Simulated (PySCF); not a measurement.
Input file for PySCF: R-B3LYP/LANL2DZ on GeH4Se2 (SMILES [SeH][GeH2][SeH]), a point of a torsion scan.

```python
from pyscf import gto, scf, dft, mp
from pyscf.data.elements import chemcore

mol = gto.M(
    atom='''
    Se   -1.94838248    0.88405904   -0.25195148
    Ge   -0.29459978   -0.77696048   -0.03555398
    Se    0.08421342   -2.04767732   -1.96265103
    H    -1.03281533    1.95036937    0.05701754
    H    -0.69365629   -1.76633029    1.04123951
    H     0.98803130   -0.10072804    0.42969866
    H     0.28200444   -0.89321009   -2.80072666
    ''',
    basis='lanl2dz',
    ecp={'Ge': 'lanl2dz', 'Se': 'lanl2dz'},
    charge=0, spin=0, verbose=3, max_memory=1800)
mf = dft.RKS(mol, xc='b3lyp')
mf.conv_tol = 1e-8
mf.max_cycle = 100
mf.kernel()
if not mf.converged:
    mf = mf.newton().run(mf.mo_coeff, mf.mo_occ)
```

Program output:

```
converged SCF energy = -24.6260893587375
```

The run converged.

Cost: roughly 2.9 core-seconds.
